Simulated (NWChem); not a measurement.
System: CH4OPbS, singlet; SMILES C[O][Pb][SH]

Here is an NWChem input.

```
start job
memory heap 200 mb stack 900 mb global 1100 mb
geometry units angstroms
  Pb     0.061126     0.127371     0.398126
  O     -1.450124    -1.185340    -0.186769
  C     -1.996139    -1.833265    -1.282992
  H     -3.046707    -1.540893    -1.397204
  H     -1.464656    -1.596569    -2.212147
  H     -1.956711    -2.918399    -1.123916
  S      1.213061     0.600457    -1.809127
  H      2.117807     1.429615    -1.302657
end
basis spherical
  * library def2-svp
end
ecp
  Pb library def2-ecp
end
dft
  xc pbe0
  iterations 150
end
driver
  maxiter 120
end
task dft optimize
dft
  grid fine
  convergence energy 1d-8 density 1d-7
end
task dft freq numerical
```

Output (shortened):

```
             Northwest Computational Chemistry Package (NWChem) 7.3.0
             --------------------------------------------------------

 C1  symmetry detected

                             Geometry "geometry" -> ""
                             -------------------------

 Output coordinates in angstroms (scale by  1.889725989 to convert to a.u.)

  No.       Tag          Charge          X              Y              Z
 ---- ---------------- ---------- -------------- -------------- --------------
    1 Pb                  82.0000     0.52287743    -0.10808914     0.00002962
    2 O                    8.0000    -0.33384155     1.79328434     0.00062854
    3 C                    6.0000    -1.54503775     2.46607420    -0.00065123
    4 H                    1.0000    -1.60940346     3.10564431    -0.88892260
    5 H                    1.0000    -2.40055686     1.78057065    -0.00101866
    6 H                    1.0000    -1.60942665     3.10568715     0.88880077
    7 S                   16.0000    -1.52884294    -1.59576307     0.00043810
    8 H                    1.0000    -0.85411668    -2.73910356    -0.00941933

 Effective nuclear repulsion energy (a.u.)     647.9064357597

                                Z-matrix (autoz)
                                --------

 Units are Angstrom for bonds and degrees for angles

[...]

      ----------------------
      Optimization converged
      ----------------------

  Step       Energy      Delta E   Gmax     Grms     Xrms     Xmax
  ---- ---------------- -------- -------- -------- -------- --------
@    7    -706.35334213 -2.6D-07  0.00013  0.00004  0.00062  0.00155
                                     ok       ok       ok       ok

                                Z-matrix (autoz)
                                --------

 Units are Angstrom for bonds and degrees for angles

      Type          Name      I     J     K     L     M      Value     Gradient
      ----------- --------  ----- ----- ----- ----- ----- ---------- ----------
    1 Stretch                  1     2                       2.09789    0.00002
    2 Stretch                  1     7                       2.56537    0.00013
    3 Stretch                  2     3                       1.38968    0.00006
    4 Stretch                  3     4                       1.10751   -0.00002
    5 Stretch                  3     5                       1.10879   -0.00002
    6 Stretch                  3     6                       1.10751   -0.00002
    7 Stretch                  7     8                       1.35304    0.00007
    8 Bend                     1     2     3               128.94154   -0.00000
    9 Bend                     1     7     8                91.33054    0.00001
   10 Bend                     2     1     7                95.90844    0.00003
   11 Bend                     2     3     4               110.75123    0.00001
   12 Bend                     2     3     5               113.97620   -0.00000
   13 Bend                     2     3     6               110.74414    0.00001
   14 Bend                     4     3     5               107.05610   -0.00000
   15 Bend                     4     3     6               106.91610   -0.00001
   16 Bend                     5     3     6               107.05674   -0.00000
   17 Torsion                  1     2     3     4        -120.69950   -0.00000
   18 Torsion                  1     2     3     5           0.08294    0.00000
   19 Torsion                  1     2     3     6         120.86095    0.00000
   20 Torsion                  2     1     7     8        -179.98024    0.00000
   21 Torsion                  3     2     1     7          -0.00012   -0.00000

                         Geometry "geometry" -> "geometry"
                         ---------------------------------

 Output coordinates in angstroms (scale by  1.889725989 to convert to a.u.)

  No.       Tag          Charge          X              Y              Z
 ---- ---------------- ---------- -------------- -------------- --------------
    1 Pb                  82.0000     0.62310891    -0.04136045    -0.00098161
    2 O                    8.0000    -0.16270281     1.90379252     0.00065900
    3 C                    6.0000    -1.49205746     2.30878770    -0.00001374
    4 H                    1.0000    -1.71256070     2.93000091    -0.88998629
    5 H                    1.0000    -2.21831959     1.47095429    -0.00018022
    6 H                    1.0000    -1.71324876     2.93025988     0.88960851
    7 S                   16.0000    -1.64394604    -1.24202522    -0.00438368
    8 H                    1.0000    -1.03862200    -2.45210476    -0.00483676

 Effective nuclear repulsion energy (a.u.)     651.9820476650

                Final and change from initial internal coordinates
                --------------------------------------------------

                                Z-matrix (autoz)
                                --------

 Units are Angstrom for bonds and degrees for angles

[...]

 Rotational Constants
 --------------------
 A=   0.085163 cm-1  (  0.122528 K)
 B=   0.084821 cm-1  (  0.122035 K)
 C=   0.042840 cm-1  (  0.061637 K)

 Temperature                      =   298.15K
 frequency scaling parameter      =   1.0000

 Zero-Point correction to Energy  =   31.138 kcal/mol  (  0.049621 au)
 Thermal correction to Energy     =   34.980 kcal/mol  (  0.055745 au)
 Thermal correction to Enthalpy   =   35.573 kcal/mol  (  0.056689 au)

 Total Entropy                    =   83.370 cal/mol-K
   - Translational                =   42.681 cal/mol-K (mol. weight = 271.9749)
   - Rotational                   =   28.034 cal/mol-K (symmetry #  =        1)
   - Vibrational                  =   12.655 cal/mol-K

 Cv (constant volume heat capacity) =   18.312 cal/mol-K
   - Translational                  =    2.979 cal/mol-K
   - Rotational                     =    2.979 cal/mol-K
   - Vibrational                    =   12.354 cal/mol-K

[normal modes left out]

 ----------------------------------------------------------------------------
 Normal Eigenvalue ||           Projected Infra Red Intensities
  Mode   [cm**-1]  || [atomic units] [(debye/angs)**2] [(KM/mol)] [arbitrary]
 ------ ---------- || -------------- ----------------- ---------- -----------
    1      -28.372 ||    0.000306           0.007         0.298       0.113
    2       -0.000 ||    0.000115           0.003         0.112       0.043
    3       -0.000 ||    0.000590           0.014         0.575       0.218
    4        0.000 ||    0.000232           0.005         0.226       0.086
    5        0.000 ||    0.000194           0.004         0.189       0.072
    6        0.000 ||    0.000762           0.018         0.742       0.282
    7        0.000 ||    0.000783           0.018         0.764       0.290
    8      105.066 ||    0.002479           0.057         2.416       0.916
    9      126.119 ||    0.019387           0.447        18.899       7.165
   10      237.214 ||    0.004825           0.111         4.703       1.783
   11      253.963 ||    0.012143           0.280        11.838       4.488
   12      299.621 ||    0.037707           0.870        36.759      13.937
   13      480.001 ||    0.069394           1.601        67.649      25.649
   14      594.095 ||    0.024180           0.558        23.572       8.937
   15     1153.177 ||    0.183813           4.241       179.190      67.939
   16     1165.681 ||    0.001326           0.031         1.293       0.490
   17     1186.423 ||    0.023297           0.537        22.711       8.611
   18     1461.630 ||    0.000654           0.015         0.638       0.242
   19     1464.905 ||    0.030615           0.706        29.845      11.316
   20     1472.196 ||    0.022138           0.511        21.581       8.182
   21     2700.575 ||    0.002618           0.060         2.553       0.968
   22     2976.382 ||    0.108202           2.496       105.480      39.992
   23     3053.509 ||    0.053097           1.225        51.761      19.625
   24     3061.111 ||    0.050479           1.165        49.209      18.657
 ----------------------------------------------------------------------------

 ===============================================================================
      Negative Nuclear Hessian Mode    1  Eigenvalue =    -28.37 cm**(-1)
 -------------------------------------------------------------------------------
   Raw step length:  0.521 angstroms ;  The Raw step for this mode is:
    1 Pb                  82.0000     0.00000668    -0.00000006    -0.00006661
    2 O                    8.0000    -0.00001295    -0.00001885     0.01193158
    3 C                    6.0000    -0.00003619    -0.00012345     0.00722842
    4 H                    1.0000    -0.08372282    -0.24410531    -0.14295939
    5 H                    1.0000    -0.00008685    -0.00013922     0.30419241
    6 H                    1.0000     0.08366015     0.24377500    -0.14296645
    7 S                   16.0000    -0.00001319     0.00007220    -0.01098781
    8 H                    1.0000    -0.00017452    -0.00003835     0.06862494

  Geometry after  100.0% step for mode  1; Step length =  0.521 angstroms
   Maximum component (any atom: x,y, or z) displacement:  0.575
    1 Pb                  82.0000     0.62311559    -0.04136052    -0.00104822
    2 O                    8.0000    -0.16271576     1.90377367     0.01259058
    3 C                    6.0000    -1.49209365     2.30866425     0.00721468
    4 H                    1.0000    -1.79628352     2.68589560    -1.03294567
    5 H                    1.0000    -2.21840644     1.47081506     0.30401219
    6 H                    1.0000    -1.62958861     3.17403488     0.74664206
    7 S                   16.0000    -1.64395924    -1.24195302    -0.01537149
    8 H                    1.0000    -1.03879652    -2.45214311     0.06378818

  Geometry after -100.0% step for mode  1; Step length =  0.521 angstroms
   Maximum component (any atom: x,y, or z) displacement:  0.575
    1 Pb                  82.0000     0.62310222    -0.04136039    -0.00091499
    2 O                    8.0000    -0.16268986     1.90381138    -0.01127257
    3 C                    6.0000    -1.49202128     2.30891116    -0.00724216
    4 H                    1.0000    -1.62883788     3.17410623    -0.74702690
    5 H                    1.0000    -2.21823275     1.47109351    -0.30437263
    6 H                    1.0000    -1.79690891     2.68648488     1.03257496
    7 S                   16.0000    -1.64393285    -1.24209742     0.00660412
    8 H                    1.0000    -1.03844748    -2.45206640    -0.07346170

  Geometry after   50.0% step for mode  1; Step length =  0.261 angstroms
   Maximum component (any atom: x,y, or z) displacement:  0.287
    1 Pb                  82.0000     0.62311225    -0.04136049    -0.00101491
    2 O                    8.0000    -0.16270928     1.90378310     0.00662479
    3 C                    6.0000    -1.49207556     2.30872598     0.00360047
    4 H                    1.0000    -1.75442211     2.80794826    -0.96146598
    5 H                    1.0000    -2.21836302     1.47088467     0.15191599
    6 H                    1.0000    -1.67141869     3.05214738     0.81812529
    7 S                   16.0000    -1.64395264    -1.24198912    -0.00987759
    8 H                    1.0000    -1.03870926    -2.45212393     0.02947571

  Geometry after  -50.0% step for mode  1; Step length =  0.261 angstroms
   Maximum component (any atom: x,y, or z) displacement:  0.287
    1 Pb                  82.0000     0.62310557    -0.04136042    -0.00094830
    2 O                    8.0000    -0.16269633     1.90380195    -0.00530679
    3 C                    6.0000    -1.49203937     2.30884943    -0.00362795
    4 H                    1.0000    -1.67069929     3.05205357    -0.81850659
    5 H                    1.0000    -2.21827617     1.47102390    -0.15227643
    6 H                    1.0000    -1.75507884     2.80837238     0.96109174
    7 S                   16.0000    -1.64393945    -1.24206132     0.00111022
    8 H                    1.0000    -1.03853474    -2.45208558    -0.03914923

  Geometry after   34.8% step for mode  1; Step length =  0.181 angstroms
   Maximum component (any atom: x,y, or z) displacement:  0.200
    1 Pb                  82.0000     0.62311123    -0.04136048    -0.00100478
    2 O                    8.0000    -0.16270731     1.90378596     0.00481027
    3 C                    6.0000    -1.49207005     2.30874475     0.00250119
    4 H                    1.0000    -1.74168977     2.84507113    -0.93972510
    5 H                    1.0000    -2.21834981     1.47090585     0.10565523
    6 H                    1.0000    -1.68414150     3.01507474     0.83986724
    7 S                   16.0000    -1.64395064    -1.24200010    -0.00820659
    8 H                    1.0000    -1.03868272    -2.45211810     0.01903941

  Geometry after  -34.8% step for mode  1; Step length =  0.181 angstroms
   Maximum component (any atom: x,y, or z) displacement:  0.200
    1 Pb                  82.0000     0.62310658    -0.04136043    -0.00095843
    2 O                    8.0000    -0.16269830     1.90379908    -0.00349226
    3 C                    6.0000    -1.49204487     2.30883066    -0.00252868
    4 H                    1.0000    -1.68343163     3.01493070    -0.84024747
    5 H                    1.0000    -2.21828938     1.47100273    -0.10601567
    6 H                    1.0000    -1.74235603     2.84544502     0.93934979
    7 S                   16.0000    -1.64394145    -1.24205034    -0.00056078
    8 H                    1.0000    -1.03856128    -2.45209141    -0.02871293

  Geometry after   17.4% step for mode  1; Step length =  0.091 angstroms
   Maximum component (any atom: x,y, or z) displacement:  0.100
    1 Pb                  82.0000     0.62311007    -0.04136046    -0.00099320
    2 O                    8.0000    -0.16270506     1.90378924     0.00273464
    3 C                    6.0000    -1.49206376     2.30876623     0.00124372
    4 H                    1.0000    -1.72712523     2.88753602    -0.91485570
    5 H                    1.0000    -2.21833470     1.47093007     0.05273750
    6 H                    1.0000    -1.69869513     2.97266731     0.86473788
    7 S                   16.0000    -1.64394834    -1.24201266    -0.00629514
    8 H                    1.0000    -1.03865236    -2.45211143     0.00710133

  Geometry after  -17.4% step for mode  1; Step length =  0.091 angstroms
   Maximum component (any atom: x,y, or z) displacement:  0.100
    1 Pb                  82.0000     0.62310774    -0.04136044    -0.00097002
    2 O                    8.0000    -0.16270055     1.90379580    -0.00141663
    3 C                    6.0000    -1.49205117     2.30880918    -0.00127121
    4 H                    1.0000    -1.69799616     2.97246580    -0.86511688
    5 H                    1.0000    -2.21830449     1.47097851    -0.05309795
    6 H                    1.0000    -1.72780240     2.88785245     0.91447915
    7 S                   16.0000    -1.64394375    -1.24203778    -0.00247223
    8 H                    1.0000    -1.03859164    -2.45209808    -0.01677485
```

Level: PBE0/def2-SVP with def2 effective core potentials on Pb. Low-valent species are run as closed-shell singlets; no triplet was tried in these runs. def2 effective core potentials on Pb; no spin-orbit coupling. The optimisation ended at a saddle point (imaginary frequency).
